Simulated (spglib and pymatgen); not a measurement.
# SmMgIn in P-62m

Space group P-62m (No. 189); a = b = 7.6178 Å, c = 4.7245 Å, α = β = 90.00°, γ = 120.00°

| atom | site | symmetry | x | y | z |
|---|---|---|---|---|---|
| Sm | 3f | m2m | 0.0000 | 0.5684 | 0.0000 |
| Mg | 3g | m2m | 0.7596 | 0.7596 | 0.5000 |
| In | 2d | -6.. | 0.3333 | 0.6667 | 0.5000 |
| In | 1a | -62m | 0.0000 | 0.0000 | 0.0000 |

Question: Do the factor-group analysis of the Γ-point phonons.

Answer: Point group -6m2, 9 atoms in the primitive cell, 27 modes. Γ = 2A1' + 2A2' + 7E' + A1'' + 4A2'' + 2E''. Acoustic: E' + A2''. IR active: 6E' + 3A2''. Raman active: 2A1' + 6E' + 2E''. Silent: 2A2' + A1''. (Labels as in phonopy's character tables, standard setting.)

Question: Which tensor components does the point group allow?

Answer: 
```
Property                                                                               Result
------------------------  -------------------------------------------------------------------
Point group                                                                              -6m2
Centre of inversion                                                                        no
Chiral (Sohncke) group                                                                     no
Spontaneous polarisation                                                            forbidden
Dielectric tensor                                       2 independent; non-zero ε11, ε22, ε33
Piezoelectric tensor                                    1 independent; non-zero d11, d12, d26
Elastic tensor            5 independent; non-zero C11, C12, C13, C22, C23, C33, C44, C55, C66
```

(Cartesian frame: a along x, b in the xy plane; Voigt indices.)

Structure: Materials Project mp-21456, relaxed with DFT. Analysis: spglib and pymatgen, 0.01 Å.
